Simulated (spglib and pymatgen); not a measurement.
## SnPb₄S₅ in I4/mmm

```cif
data_Pb8S10Sn2
_chemical_formula_sum 'Sn2 Pb8 S10'
_space_group_name_H-M_alt 'I4/mmm'
_space_group_IT_number 139
_space_group_name_Hall '-I 4 2'
_cell_length_a 4.20848
_cell_length_b 4.20848
_cell_length_c 30.08749
_cell_angle_alpha 90.000
_cell_angle_beta 90.000
_cell_angle_gamma 90.000
loop_
_atom_site_label
_atom_site_type_symbol
_atom_site_symmetry_multiplicity
_atom_site_Wyckoff_symbol
_atom_site_fract_x
_atom_site_fract_y
_atom_site_fract_z
_atom_site_occupancy
Sn1 Sn 2 a 0.00000 0.00000 0.00000 1
Pb1 Pb 4 e 0.00000 0.00000 0.40047 1
Pb2 Pb 4 e 0.00000 0.00000 0.19981 1
S1 S 2 b 0.00000 0.00000 0.50000 1
S2 S 4 e 0.00000 0.00000 0.29991 1
S3 S 4 e 0.00000 0.00000 0.09868 1
```

Q: How many optical modes are there at Γ, of which symmetry, and which show in IR and Raman spectra?

A: Point group 4/mmm, 10 atoms in the primitive cell, 30 modes. Γ = 4A1g + 4Eg + 6A2u + 6Eu. Acoustic: A2u + Eu. IR active: 5A2u + 5Eu. Raman active: 4A1g + 4Eg. Silent: none. (Labels as in phonopy's character tables, standard setting.)

Coordinates from mp-1218954 of the Materials Project (computed, not measured). (spglib and pymatgen; tolerance 0.01 Å.)
